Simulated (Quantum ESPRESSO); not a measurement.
# A self-consistent single point of Si2Ni (Fm-3m, 3 atoms in the cell) with Quantum ESPRESSO

Method of the run: PBE, PseudoDojo standard norm-conserving (PBE) pseudopotentials (plane waves; Quantum ESPRESSO 7.5).

This input was run:

```fortran
&control
   calculation = 'scf',
   prefix = 'Si2Ni',
   outdir = './tmp/',
   pseudo_dir = './',
   verbosity = 'high',
   tprnfor = .true.,
   tstress = .true.,
/
&system
   ibrav = 2,
   A = 5.5010380000,
   nat = 3,
   ntyp = 2,
   ecutwfc = 100,
   occupations = 'smearing',
   smearing = 'marzari-vanderbilt',
   degauss = 0.0073499,
/
&electrons
   conv_thr = 1.0d-10,
   mixing_beta = 0.7,
/
ATOMIC_SPECIES
Si    28.0850  Si.upf
Ni    58.6934  Ni.upf
ATOMIC_POSITIONS crystal
Si    0.2500000000    0.2500000000    0.2500000000
Si    0.7500000000    0.7500000000    0.7500000000
Ni    0.0000000000    0.0000000000    0.0000000000
K_POINTS automatic
7 7 7  0 0 0
```

Log, with long lists cut:

```
     G-vector sticks info
     --------------------
     sticks:   dense  smooth     PW     G-vecs:    dense   smooth      PW
     Sum        1495    1495    433                38013    38013    5961

     bravais-lattice index     =            2
     lattice parameter (alat)  =      10.3955  a.u.
     unit-cell volume          =     280.8475 (a.u.)^3
     number of atoms/cell      =            3
     number of atomic types    =            2
     number of electrons       =        26.00
     number of Kohn-Sham states=           17
     kinetic-energy cutoff     =     100.0000  Ry
     charge density cutoff     =     400.0000  Ry
     scf convergence threshold =      1.0E-10
     mixing beta               =       0.7000
     number of iterations used =            8  plain     mixing
     Exchange-correlation= PBE
                           (   1   4   3   4   0   0   0)

     crystal axes: (cart. coord. in units of alat)
               a(1) = (  -0.500000   0.000000   0.500000 )
               a(2) = (   0.000000   0.500000   0.500000 )
               a(3) = (  -0.500000   0.500000   0.000000 )

     reciprocal axes: (cart. coord. in units 2 pi/alat)
               b(1) = ( -1.000000 -1.000000  1.000000 )
               b(2) = (  1.000000  1.000000  1.000000 )
               b(3) = ( -1.000000  1.000000 -1.000000 )

     ./Si.upf
     Pseudo is Norm-conserving + core correction, Zval =  4.0
     Using radial grid of 1510 points,  6 beta functions with:

     ./Ni.upf
     Pseudo is Norm-conserving + core correction, Zval = 18.0
     Using radial grid of 1372 points,  6 beta functions with:

     atomic species   valence    mass     pseudopotential
     Si                4.00    28.08500     Si( 1.00)
     Ni               18.00    58.69340     Ni( 1.00)

     48 Sym. Ops., with inversion, found

     point group O_h (m-3m)
     there are 10 classes
   Cartesian axes

     site n.     atom                  positions (alat units)
         1        Si     tau(   1) = (  -0.2500000   0.2500000   0.2500000  )
         2        Si     tau(   2) = (  -0.7500000   0.7500000   0.7500000  )
         3        Ni     tau(   3) = (   0.0000000   0.0000000   0.0000000  )

   Crystallographic axes

     site n.     atom                  positions (cryst. coord.)
         1        Si     tau(   1) = (  0.2500000  0.2500000  0.2500000  )
         2        Si     tau(   2) = (  0.7500000  0.7500000  0.7500000  )
         3        Ni     tau(   3) = (  0.0000000  0.0000000  0.0000000  )

     number of k points=    20  Marzari-Vanderbilt smearing, width (Ry)=  0.0073
                       cart. coord. in units 2pi/alat
        k(    1) = (   0.0000000   0.0000000   0.0000000), wk =   0.0058309
        k(    2) = (  -0.1428571   0.1428571  -0.1428571), wk =   0.0466472
        k(    3) = (  -0.2857143   0.2857143  -0.2857143), wk =   0.0466472
   [... 17 lines left out ...]

     Dense  grid:    38013 G-vectors     FFT dimensions: (  48,  48,  48)

     Initial potential from superposition of free atoms

     starting charge      25.9986, renormalised to      26.0000

     Self-consistent Calculation

     iteration #  1     ecut=   100.00 Ry     beta= 0.70
     Davidson diagonalization with overlap

---- Real-time Memory Report at c_bands before calling an iterative solver
            86 MiB given to the printing process from OS
            54 MiB allocation reported by mallinfo(arena+hblkhd)
------------------
     ethr =  1.00E-02,  avg # of iterations =  3.8

     total energy              =    -352.33349908 Ry
     estimated scf accuracy    <       0.38817142 Ry

     iteration #  2     ecut=   100.00 Ry     beta= 0.70
     Davidson diagonalization with overlap

---- Real-time Memory Report at c_bands before calling an iterative solver
           101 MiB given to the printing process from OS
            63 MiB allocation reported by mallinfo(arena+hblkhd)
------------------
     ethr =  1.49E-03,  avg # of iterations =  4.1

     total energy              =    -351.64291784 Ry
     estimated scf accuracy    <       8.72870161 Ry

     iteration #  3     ecut=   100.00 Ry     beta= 0.70
     Davidson diagonalization with overlap

---- Real-time Memory Report at c_bands before calling an iterative solver
           102 MiB given to the printing process from OS
            65 MiB allocation reported by mallinfo(arena+hblkhd)
------------------
     ethr =  1.49E-03,  avg # of iterations =  3.4

     total energy              =    -352.57955635 Ry
     estimated scf accuracy    <       0.02331391 Ry

   [... 8 blocks of this kind left out ...]

     iteration # 12     ecut=   100.00 Ry     beta= 0.70
     Davidson diagonalization with overlap

---- Real-time Memory Report at c_bands before calling an iterative solver
           111 MiB given to the printing process from OS
            73 MiB allocation reported by mallinfo(arena+hblkhd)
------------------
     ethr =  1.69E-11,  avg # of iterations =  2.7

     total energy              =    -352.58326559 Ry
     estimated scf accuracy    <          2.3E-09 Ry

     iteration # 13     ecut=   100.00 Ry     beta= 0.70
     Davidson diagonalization with overlap

---- Real-time Memory Report at c_bands before calling an iterative solver
           111 MiB given to the printing process from OS
            73 MiB allocation reported by mallinfo(arena+hblkhd)
------------------
     ethr =  8.88E-12,  avg # of iterations =  2.0

     End of self-consistent calculation

          k = 0.0000 0.0000 0.0000 (  4693 PWs)   bands (ev):

   -91.9672 -52.3474 -52.3474 -52.3474  -0.8832   7.6098   7.6098   7.6098
     9.2760   9.2760  11.7846  14.1341  14.1341  14.1341  14.8382  14.8382
    14.8382

     occupation numbers
     1.0000   1.0000   1.0000   1.0000   1.0000   1.0000   1.0000   1.0000
     1.0000   1.0000   1.0000   0.0000   0.0000   0.0000   0.0000   0.0000
     0.0000

          k =-0.1429 0.1429-0.1429 (  4765 PWs)   bands (ev):

   -91.9672 -52.3476 -52.3475 -52.3475  -0.5931   6.9703   7.6992   7.6992
     9.2290   9.2290  11.3785  12.9006  13.2447  13.2447  15.4044  15.4044
    16.3584

     occupation numbers
     1.0000   1.0000   1.0000   1.0000   1.0000   1.0000   1.0000   1.0000
     1.0000   1.0000   1.0000   0.0000   0.0000   0.0000   0.0000   0.0000
     0.0000

   [... 18 blocks of this kind left out ...]

     the Fermi energy is    12.3754 ev

!    total energy              =    -352.58326559 Ry
     estimated scf accuracy    <          4.1E-11 Ry
     smearing contrib. (-TS)   =      -0.00010441 Ry
     internal energy E=F+TS    =    -352.58316117 Ry

     The total energy is F=E-TS. E is the sum of the following terms:
     one-electron contribution =    -266.37562125 Ry
     hartree contribution      =     145.52511921 Ry
     xc contribution           =     -49.14903296 Ry
     ewald contribution        =    -182.58362618 Ry

     convergence has been achieved in  13 iterations

     Forces acting on atoms (cartesian axes, Ry/au):

     atom    1 type  1   force =    -0.00000000    0.00000000   -0.00000000
   [... zero for the other atoms too ...]

     Total force =     0.000000     Total SCF correction =     0.000000

          total   stress  (Ry/bohr**3)                   (kbar)     P=      -46.82
  -0.00031830   0.00000000   0.00000000          -46.82        0.00        0.00
   0.00000000  -0.00031830  -0.00000000            0.00      -46.82       -0.00
   0.00000000  -0.00000000  -0.00031830            0.00       -0.00      -46.82

   JOB DONE.
```

The run converged in 13 iterations.

The starting cell comes from a database of computed structures (which also holds hypothetical and non-ambient phases and stackings), without a prior relaxation at this level. Its lattice was rescaled by a random factor within 2.5 % of one. Spin polarisation is off. With a pressure of about -5 GPa the cell is away from its equilibrium volume at this level.

Cost on one core of a shared machine: roughly 40 s.
